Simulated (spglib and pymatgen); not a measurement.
## Ba$_{6}$Ru$_{3}$(ClO$_{6}$)$_{2}$ in P-3m1

```cif
data_Ba6Cl2O12Ru3
_chemical_formula_sum 'Ba6 Ru3 Cl2 O12'
_space_group_name_H-M_alt 'P-3m1'
_space_group_IT_number 164
_space_group_name_Hall '-P 3 2"'
_cell_length_a 5.91842
_cell_length_b 5.91842
_cell_length_c 15.04776
_cell_angle_alpha 90.000
_cell_angle_beta 90.000
_cell_angle_gamma 120.000
loop_
_atom_site_label
_atom_site_type_symbol
_atom_site_symmetry_multiplicity
_atom_site_Wyckoff_symbol
_atom_site_fract_x
_atom_site_fract_y
_atom_site_fract_z
_atom_site_occupancy
Ba1 Ba 2 d 0.33333 0.66667 0.36330 1
Ba2 Ba 2 d 0.66667 0.33333 0.21400 1
Ba3 Ba 2 d 0.33333 0.66667 0.08060 1
Ru1 Ru 2 c 0.00000 0.00000 0.17490 1
Ru2 Ru 1 a 0.00000 0.00000 0.00000 1
Cl1 Cl 2 d 0.66667 0.33333 0.42300 1
O1 O 6 i 0.15920 0.31840 0.24050 1
O2 O 6 i 0.30940 0.15470 0.08300 1
```

Task: Do the factor-group analysis of the Γ-point phonons.

Result: Point group -3m, 23 atoms in the primitive cell, 69 modes. Γ = 9A1g + 2A2g + 11Eg + 2A1u + 10A2u + 12Eu. Acoustic: A2u + Eu. IR active: 9A2u + 11Eu. Raman active: 9A1g + 11Eg. Silent: 2A2g + 2A1u. (Labels as in phonopy's character tables, standard setting.)

The structure is the DFT-relaxed one (GGA, GGA+U or r2SCAN) of Materials Project entry mp-558595. Worked out with spglib and pymatgen to 0.01 Å.
